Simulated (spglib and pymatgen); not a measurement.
An unreduced description of a crystal follows.

```
CsS2(O3F)2
1.0
   20.15138     0.00000    -7.68852
    6.94926     3.95431     0.00000
    0.69640     3.95431     7.68852
Cs F O S
2 4 12 4
Direct
  0.78682   0.86547   0.12865
  0.57592   0.99817   0.41775
  0.07048   0.76774   0.46402
  0.26552   0.67612   0.55564
  0.29226   0.09590   0.08238
  0.09722   0.18752   0.99076
  0.08217   0.42171   0.54319
  0.29103   0.23490   0.29558
  0.52069   0.22157   0.74333
  0.28057   0.44193   0.00321
  0.61649   0.75852   0.12104
  0.74625   0.10512   0.42536
  0.81321   0.02665   0.75407
  0.54953   0.83699   0.79233
  0.38891   0.79955   0.82977
  0.84205   0.64207   0.80307
  0.97383   0.06409   0.71663
  0.07171   0.62874   0.25082
  0.16417   0.36223   0.53153
  0.19857   0.50141   0.01487
  0.50983   0.06763   0.82613
  0.85291   0.79601   0.72027
```

Question: Find the space group, the conventional cell and the occupied Wyckoff positions.

Answer: Monoclinic, point group 2/m, Pearson symbol mS44; the primitive cell holds 22 atoms. Sites, in one of the equivalent choices of origin:

Space group C2/c (No. 15); a = 13.8985 Å, b = 7.9086 Å, c = 9.9102 Å, α = 90.00°, β = 129.12°, γ = 90.00°

| atom | site | symmetry | x | y | z |
|---|---|---|---|---|---|
| Cs | 4e | 2 | 0.0000 | 0.3945 | 0.2500 |
| S | 8f | 1 | 0.3272 | 0.3444 | 0.2755 |
| O | 8f | 1 | 0.0803 | 0.7122 | 0.1510 |
| O | 8f | 1 | 0.2193 | 0.1201 | 0.6308 |
| O | 8f | 1 | 0.2276 | 0.3373 | 0.0873 |
| F | 8f | 1 | 0.0975 | 0.0134 | 0.1983 |

The structure is the DFT-relaxed one (GGA, GGA+U or r2SCAN) of Materials Project entry mp-1191332. (spglib and pymatgen; tolerance 0.01 Å.)
